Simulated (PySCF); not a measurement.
Computed IR spectrum (relative IR intensity) of a molecule C2H5NO2Si. Geometry: PBE-D3(BJ)/def2-SVP. Other conformers were not sampled. Level of theory: PBE-D3(BJ)/def2-SVP in PySCF. Frequencies are harmonic and unscaled.

Lines under 2 % of the strongest are left out, and lines within 2 cm⁻¹ are merged.

ν (cm⁻¹): 189 (w), 292 (m), 340 (s), 495 (m), 665 (w), 739 (s), 778 (m), 822 (m), 837 (w), 889 (vs), 910 (vs), 945 (m), 1029 (w), 1039 (vs), 1257 (vw), 1399 (w), 2232 (s), 2944 (m), 2983 (w), 3053 (w), 3757 (m) (against the strongest line: vs over 80 %, s over 45 %, m over 15 %, w over 4 %, vw less)

Task: Which structure fits?
A) O[Si@@H]1C=NCO1
B) [SiH3]OC1=NCO1
C) [SiH3]O[C@@H]1N=CO1
D) CO[SiH2]N=C=O

Result: A, O[Si@@H]1C=NCO1
